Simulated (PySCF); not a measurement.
Gas-phase reaction: 3 Al + 3 HCl + CH3CCl3 = 2 Al(CH3)Cl2 + AlCl2

Method: PySCF energies plus ideal-gas RRHO corrections (1 bar). † marks an energy on the PBE0/def2-TZVP geometry and frequencies; other levels use their own. MP2 freezes the core. 6-31G* has spherical d functions here. Open shells (unrestricted): Al (multiplicity 2), AlCl2 (multiplicity 2); the rest are closed-shell singlets. Spin-orbit splitting is ignored; it lowers the true energy and changes the entropy of Al. B3LYP is the form with VWN-RPA correlation. Al(CH3)Cl2: computed as isolated molecules; such fragments, hydroxides, amides, oligomers or adducts are transient or little studied in the gas. MP2 isn't extrapolated to the basis-set limit.

MP2/def2-SVP† gives ΔH°(298 K) = -1668 kJ.

Problem. What do B3LYP/6-31G*, MP2/def2-TZVPP†, PBE/def2-SVP give?

Solution. B3LYP/6-31G*: -1618 kJ; MP2/def2-TZVPP†: -1693 kJ; PBE/def2-SVP: -1636 kJ. For scale, ΔH°(298 K) is -1668 kJ at this level, -1675 kJ at ωB97M-V/def2-TZVP†, and runs from -1727 to -1582 kJ over the 19 levels computed.
